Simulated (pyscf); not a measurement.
Four-centre exchange: H₃Si–S–GeH₃ + HBr → H₃Si–Br + HS–GeH₃

Gas phase, singlet surface, charge 0. Bonds broken: Si1–S2, Br10–H11. Bonds formed: Si1–Br10, S2–H11. Single points on ωB97X-D3(BJ)/def2-SVP structures (PySCF, gas phase).

Transition state (Å):

```xyz
11

Si    -2.3843     0.8172     0.0325
S     -0.9192    -0.8091     0.8048
Ge     0.8103    -0.0632    -0.4886
H     -2.8459    -0.1852    -1.0050
H     -3.5993     1.0197     0.8506
H     -1.7610     1.8523    -0.8281
H      2.0042    -0.9164    -0.0623
H      0.3429    -0.3851    -1.9067
H      0.9431     1.4187    -0.1740
Br    -1.1534     2.1705     1.9920
H     -0.5910     0.0046     1.8689
```

One imaginary mode, 198i cm⁻¹; descent along it reached the two sides named, in the forms told below.

```csv
bond,change,reactant side (Å),saddle,product side
Si1–S2,breaks,2.151,2.321,3.6
Br10–H11,breaks,1.434,2.241,2.9
Si1–Br10,forms,4.0,2.7,2.236
S2–H11,forms,2.370,1.379,1.346
```

Electronic energies relative to the separated reactants (eV):

```tsv
level	barrier	reaction energy	reverse barrier
ωB97X-D3(BJ)/def2-TZVP	0.75	-0.28	1.03
PBE/def2-TZVP	0.77	-0.30	1.06
r²SCAN/def2-TZVP	0.80	-0.30	1.10
B3LYP-D3(BJ)/def2-TZVP	0.79	-0.29	1.08
PBE0-D3(BJ)/def2-TZVP	0.73	-0.28	1.01
M06-2X/def2-TZVP	0.83	-0.34	1.18
ωB97M-D3(BJ)/def2-TZVP	0.88	-0.30	1.19
HF/def2-TZVP	1.49	-0.45	1.94
```

With ωB97M-D3(BJ)/def2-TZVP energies and thermal terms (ideal gas, 1 atm, RRHO with modes under 100 cm⁻¹ raised to 100, one conformer, R ln 2 for chiral ones without a mode under 150 cm⁻¹), in eV:

```tsv
T (K)	ΔH‡	ΔG‡	ΔH	ΔG
298	0.91	1.40	-0.29	-0.32
600	0.91	1.89	-0.31	-0.33
900	0.92	2.37	-0.33	-0.34
1200	0.93	2.86	-0.35	-0.34
```

On the reactant side the descent ends in a complex, 0.21 eV under the separated species and 0.96 eV under the saddle at ωB97X-D3(BJ)/def2-TZVP. On the product side the descent ends in a complex (not fully relaxed), 0.20 eV under the separated species and 1.23 eV under the saddle at ωB97X-D3(BJ)/def2-TZVP. One saddle was located; it need not be the lowest between these sides. Elements up to Kr have no core potential and no relativistic terms here.
